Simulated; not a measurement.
Reaction: C4H6 (SMILES C=C=CC) → C4H6 (SMILES C1[C@H]2C[C@@H]12)
Each species at its own B3LYP-D3(BJ)/def2-TZVP minimum.

Total energies in hartree. Radicals and triplets start from unrestricted determinants; spin-orbit coupling is neglected. Correlated methods leave the cores frozen. No relativity.

| species | HF/cc-pVTZ | CCSD(T)/cc-pVTZ | HF/cc-pVQZ | CCSD(T)/cc-pVQZ | CCSD(T)/cc-pVDZ | CCSDT(Q)/cc-pVDZ |
|---|---|---|---|---|---|---|
| 1: C4H6 (SMILES C=C=CC) | -154.95666 | -155.67540 | -154.96658 | -155.72034 | -155.51482 | -155.51723 |
| 2: C4H6 (SMILES C1[C@H]2C[C@@H]12) | -154.92502 | -155.65273 | -154.93483 | -155.69798 | -155.49215 | -155.49405 |

Problem. Work out the isomerisation energy (electronic) in kcal/mol: take Hartree-Fock from cc-pVQZ, extrapolate the CCSD(T) correlation energy as X^-3 (X = 3, 4), and add CCSDT(Q) - CCSD(T) in cc-pVDZ. 1 hartree = 627.51 kcal/mol.

Solution. 
Species 1: correlation (64·(-0.75376) - 27·(-0.71874))/37 = -0.77932; step -0.00241; E1 = -154.96658 + (-0.77932) + (-0.00241) = -155.74831
Species 2: correlation (64·(-0.76315) - 27·(-0.72771))/37 = -0.78901; step -0.00190; E2 = -154.93483 + (-0.78901) + (-0.00190) = -155.72574
-1·E1 +1·E2 = 0.02257 hartree = 14.2 kcal/mol.
